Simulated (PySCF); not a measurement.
Gas-phase reaction: B + 3 C₃H₇ (i-propyl) ⇌ B(CH₃)₃ + 2 C₃H₆ (propylene)

Method: PySCF energies plus ideal-gas RRHO corrections (1 bar). † marks an energy on the PBE0/def2-TZVP geometry and frequencies; other levels use their own. MP2 and CCSD(T) freeze the core. 6-31G* has spherical d functions here. Open shells (unrestricted): B (multiplicity 2), C₃H₇ (i-propyl) (multiplicity 2); the rest are closed-shell singlets. Spin-orbit splitting is ignored; it lowers the true energy and changes the entropy of B. B3LYP is the form with VWN-RPA correlation. MP2 isn't extrapolated to the basis-set limit. CCSD(T) isn't extrapolated to the basis-set limit.

```csv
level,"ΔH°(298 K), kJ"
B3LYP/6-31G*,…
B3LYP/def2-TZVP†,-885
CCSD(T)/def2-SVP†,…
MP2/def2-SVP†,…
PBE/def2-SVP,-901
PBE0/def2-QZVP†,…
PBE0/def2-SVP†,-877
LDA/def2-TZVP†,-997
ωB97X-V/def2-TZVP†,-894
```

**Question.** Some entries are withheld; supply them.

**Answer.** 
- B3LYP/6-31G*, ΔH°(298 K), kJ: -870
- CCSD(T)/def2-SVP†, ΔH°(298 K), kJ: -868
- MP2/def2-SVP†, ΔH°(298 K), kJ: -911
- PBE0/def2-QZVP†, ΔH°(298 K), kJ: -878
